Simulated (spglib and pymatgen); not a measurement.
Sn7Os3 structure problem

This cell was written in a non-standard basis with a shifted origin.

```yaml
crystal:
  lattice:
    - [4.71909, -4.71909, 4.71909]
    - [-4.71909, -4.71909, 14.15727]
    - [-4.71909, -4.71909, 4.71909]
  atoms:
    - { symbol: Os, position: [0.54201, 0.11782, 0.36637] }
    - { symbol: Os, position: [0.19826, 0.11782, 0.02262] }
    - { symbol: Os, position: [0.88576, 0.77407, 0.36637] }
    - { symbol: Os, position: [0.88576, 0.43032, 0.39762] }
    - { symbol: Os, position: [0.54201, 0.43032, 0.05387] }
    - { symbol: Os, position: [0.19826, 0.77407, 0.05387] }
    - { symbol: Sn, position: [0.54201, 0.45303, 0.35220] }
    - { symbol: Sn, position: [0.54201, 0.09511, 0.06804] }
    - { symbol: Sn, position: [0.79201, 0.27407, 0.96012] }
    - { symbol: Sn, position: [0.22097, 0.09511, 0.38908] }
    - { symbol: Sn, position: [0.04201, 0.02407, 0.96012] }
    - { symbol: Sn, position: [0.86305, 0.45303, 0.03116] }
    - { symbol: Sn, position: [0.29201, 0.52407, 0.71012] }
    - { symbol: Sn, position: [0.79201, 0.02407, 0.71012] }
    - { symbol: Sn, position: [0.29201, 0.27407, 0.46012] }
    - { symbol: Sn, position: [0.54201, 0.77407, 0.38908] }
    - { symbol: Sn, position: [0.86305, 0.77407, 0.71012] }
    - { symbol: Sn, position: [0.54201, 0.77407, 0.03116] }
    - { symbol: Sn, position: [0.22097, 0.77407, 0.71012] }
    - { symbol: Sn, position: [0.04201, 0.52407, 0.46012] }
```

Problem. Determine the space group and list the independent atoms.

Solution. Cubic, point group m-3m, Pearson symbol cI40; the primitive cell holds 20 atoms. Sites, in one of the equivalent choices of origin:

Space group Im-3m (No. 229); a = b = c = 9.438 Å, α = β = γ = 90.00°

```csv
atom,site,symmetry,x,y,z
Sn,12d,-4m.2,0.0000,0.2500,0.5000
Sn,16f,.3m,0.1605,0.1605,0.1605
Os,12e,4m.m,0.0000,0.0000,0.3438
```

The structure is the DFT-relaxed one (GGA, GGA+U or r2SCAN) of Materials Project entry mp-2729. (spglib and pymatgen; tolerance 0.01 Å.)
